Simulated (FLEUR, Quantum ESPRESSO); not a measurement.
A FLEUR input for a self-consistent single point of LiAg3 (P1, 4 atoms in the cell) (DFT, PBEsol, all-electron FLAPW (FLEUR), scalar-relativistic valence):

Input of the input generator:

```
LiAg3 crystal
&input film=f /
-0.4078135195 0.4078135195 0.8169310048
0.4078135195 -0.4078135195 0.8169310048
0.4078135195 0.4078135195 -0.8169310048
9.3691720921
1.0 1.0 1.0

4
3 0.0060040000 0.0010080000 -0.0100270000
47 0.7497780000 0.2549080000 0.5102040000
47 0.2428910000 0.7595540000 0.5072720000
47 0.5013270000 0.4845290000 -0.0074490000

&comp jspins=1 /
&exco xctyp='PBEs' /
&kpt div1=5 div2=5 div3=6 gamma=t /
&end /
```

```xml
<?xml version="1.0" encoding="UTF-8" standalone="no"?>
<fleurInput fleurInputVersion="0.39">
   <comment>
      LiAg3 crystal                                                                                       
   </comment>
   <calculationSetup>
      <cutoffs Kmax="4.7" Gmax="16.4" GmaxXC="16.4" numbands="0"/>
      <scfLoop itmax="100" minDistance="0.00001" maxIterBroyd="25" imix="Anderson" alpha="0.05" precondParam="0.0" spinf="2.0"/>
      <coreElectrons ctail="T" frcor="F" kcrel="0" coretail_lmax="0"/>
      <xcFunctional name="PBEs" relativisticCorrections="F"/>
      <magnetism jspins="1"/>
      <soc l_soc="F" theta="0.0" phi="0.0" spav="F"/>
      <expertModes spex="0" secvar="F"/>
      <geometryOptimization l_f="T" forcealpha="1.0" forcemix="BFGS" epsdisp="0.00001" epsforce="0.00001"/>
      <ldaU l_linMix="F" mixParam="0.05" spinf="1.0"/>
   </calculationSetup>
   <cell>
      <bzIntegration valenceElectrons="52.0" mode="gauss" fermiSmearingEnergy="0.00999582">
         <kPointListSelection listName="default-1"/>
         <!-- k-points included here -->
         <xi:include xmlns:xi="http://www.w3.org/2001/XInclude" href="kpts.xml"> </xi:include>
      </bzIntegration>
      <!-- symmetry operations included here -->
      <xi:include xmlns:xi="http://www.w3.org/2001/XInclude" href="sym.xml"> </xi:include>
      <bulkLattice scale="1.0">
         <bravaisMatrix>
            <row-1>   -3.8208750456804790     3.8208750456804790     7.6539671713433712</row-1>
            <row-2>    3.8208750456804790    -3.8208750456804790     7.6539671713433712</row-2>
            <row-3>    3.8208750456804790     3.8208750456804790    -7.6539671713433712</row-3>
         </bravaisMatrix>
      </bulkLattice>
   </cell>
   <atomSpecies>
      <species name="Lithium (Li)" element="Li" atomicNumber="3">
         <mtSphere radius="1.72" gridPoints="605" logIncrement="0.016"/>
         <atomicCutoffs lmax="8" lnonsphr="6"/>
         <electronConfig flipSpins="F">
            <coreConfig>(1s1/2)</coreConfig>
            <valenceConfig>(2s1/2)</valenceConfig>
            <stateOccupation state="(2s1/2)" spinUp="0.5" spinDown="0.5"/>
         </electronConfig>
         <energyParameters s="2" p="2" d="3" f="4"/>
      </species>
      <species name="Silver (Ag)" element="Ag" atomicNumber="47">
         <mtSphere radius="2.41" gridPoints="849" logIncrement="0.015"/>
         <atomicCutoffs lmax="10" lnonsphr="8"/>
         <electronConfig flipSpins="F">
            <coreConfig>(1s1/2) (2s1/2) (2p1/2) (2p3/2) (3s1/2) (3p1/2) (3p3/2) (4s1/2) (3d3/2) (3d5/2)</coreConfig>
            <valenceConfig>(4p1/2) (4p3/2) (5s1/2) (4d3/2) (4d5/2)</valenceConfig>
            <stateOccupation state="(5s1/2)" spinUp="0.5" spinDown="0.5"/>
         </electronConfig>
         <energyParameters s="5" p="5" d="4" f="4"/>
         <lo type="SCLO" l="1" n="4" eDeriv="0"/>
         <lo type="HELO" l="2" n="5" eDeriv="0"/>
      </species>
   </atomSpecies>
   <atomGroups>
      <atomGroup species="Lithium (Li)">
         <relPos label="                   1">.0060040000 .0010080000 -.0100270000</relPos>
         <force calculate="T" relaxXYZ="TTT"/>
      </atomGroup>
      <atomGroup species="Silver (Ag)">
         <relPos label="                   2">-.2502220000 .2549080000 -.4897960000</relPos>
         <force calculate="T" relaxXYZ="TTT"/>
      </atomGroup>
      <atomGroup species="Silver (Ag)">
         <relPos label="                   3">.2428910000 -.2404460000 -.4927280000</relPos>
         <force calculate="T" relaxXYZ="TTT"/>
      </atomGroup>
      <atomGroup species="Silver (Ag)">
         <relPos label="                   4">-.4986730000 .4845290000 -.0074490000</relPos>
         <force calculate="T" relaxXYZ="TTT"/>
      </atomGroup>
   </atomGroups>
   <output dos="F" band="F" slice="F">
      <checks vchk="F" cdinf="F"/>
      <bandDOS minEnergy="-.5*Htr" maxEnergy="0.5*Htr" sigma="0.015" storeEVData="T"/>
      <vacuumDOS vacdos="F" integ="F" star="F" nstars="0" locx1="0.0" locy1="0.0" locx2="0.0" locy2="0.0" nstm="0" tworkf="0.0"/>
      <unfoldingBand unfoldBand="F" supercellX="1" supercellY="1" supercellZ="1"/>
      <plotting iplot="0" polar="F">
         <plot TwoD="T" vec1="  1.0  0.0  0.0" vec2="  0.0  1.0  0.0" vec3="  0.0  0.0  1.0" zero="  0.0  0.0  0.0" file="plot"/>
      </plotting>
      <chargeDensitySlicing numkpt="0" minEigenval="0.0" maxEigenval="0.0" nnne="0" pallst="F"/>
      <specialOutput eonly="F"/>
      <magneticCircularDichroism mcd="F" energyLo="-10.0" energyUp="0.0"/>
   </output>
  <!-- We include the file relax.xml here to enable relaxations (see documentation) -->
  <xi:include xmlns:xi="http://www.w3.org/2001/XInclude" href="relax.xml"> <xi:fallback/> </xi:include>
</fleurInput>
```

Task: Translate this input to Quantum ESPRESSO.

Result: One input that does it (others would too):

```fortran
&CONTROL
 calculation = 'scf'
 prefix = 'scf'
 outdir = './tmp/'
 pseudo_dir = './'
 tprnfor = .true.
 tstress = .true.
/
&SYSTEM
 ibrav = 0
 nat = 4
 ntyp = 2
 ecutwfc = 40
 ecutrho = 320
 occupations = 'smearing'
 smearing = 'gauss'
 degauss = 0.019992
/
&ELECTRONS
 conv_thr = 1.0d-10
/
ATOMIC_SPECIES
Li     6.9400  li_pbesol_v1.4.uspp.F.UPF
Ag   107.8682  ag_pbesol_v1.4.uspp.F.UPF
ATOMIC_POSITIONS {crystal}
Li    0.006004000    0.001008000   -0.010027000
Ag    0.749778000    0.254908000    0.510204000
Ag    0.242891000    0.759554000    0.507272000
Ag    0.501327000    0.484529000   -0.007449000
K_POINTS {automatic}
5 5 6  0 0 0
CELL_PARAMETERS {angstrom}
  -2.021920000     2.021920000     4.050305000
   2.021920000    -2.021920000     4.050305000
   2.021920000     2.021920000    -4.050305000
```

Basis settings and potentials, where a program has them, do not carry over. This input uses DFT, PBEsol, plane waves, GBRV 1.5 ultrasoft (PBESOL) pseudopotentials.

The starting cell comes from a database of computed structures (which also holds hypothetical and non-ambient phases and stackings), without a prior relaxation at this level. Its atoms were displaced at random from the sites of space group no. 139.
